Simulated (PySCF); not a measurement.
Gas-phase reaction: ZnH2 + F2 = Zn + 2 HF

Computed with PySCF and rigid-rotor harmonic-oscillator thermochemistry at 1 bar. † marks an energy on the PBE0/def2-TZVP geometry and frequencies; other levels use their own. 6-31G* has spherical d functions here. All species are closed-shell singlets. B3LYP is the form with VWN-RPA correlation. Zn: all electrons, no relativistic terms. ZnH2: computed as isolated molecules; such fragments, hydroxides, amides, oligomers or adducts are transient or little studied in the gas. The harmonic model lacks anharmonicity and excited electronic states, which grow with temperature; levels with a mode under 35 cm⁻¹ are left out.

ΔH° and ΔS° at 298 K: B3LYP/6-31G* -412 kJ, 103 J/K; B3LYP/def2-TZVP† -546 kJ, 105 J/K; BLYP/def2-TZVP† -526 kJ, 105 J/K.

Task: With the heat capacities included, give log10 K (1 bar) at 500, 600, 800, 1800, 2000 K from B3LYP/6-31G*, B3LYP/def2-TZVP†, BLYP/def2-TZVP†.

Result: 
```json
[
 {"T (K)": "500", "B3LYP/6-31G*": "48.5", "B3LYP/def2-TZVP†": "62.6", "BLYP/def2-TZVP†": "60.5"},
 {"T (K)": "600", "B3LYP/6-31G*": "41.3", "B3LYP/def2-TZVP†": "53.1", "BLYP/def2-TZVP†": "51.3"},
 {"T (K)": "800", "B3LYP/6-31G*": "32.4", "B3LYP/def2-TZVP†": "41.3", "BLYP/def2-TZVP†": "39.9"},
 {"T (K)": "1800", "B3LYP/6-31G*": "17.3", "B3LYP/def2-TZVP†": "21.3", "BLYP/def2-TZVP†": "20.8"},
 {"T (K)": "2000", "B3LYP/6-31G*": "16.1", "B3LYP/def2-TZVP†": "19.7", "BLYP/def2-TZVP†": "19.2"}
]
```
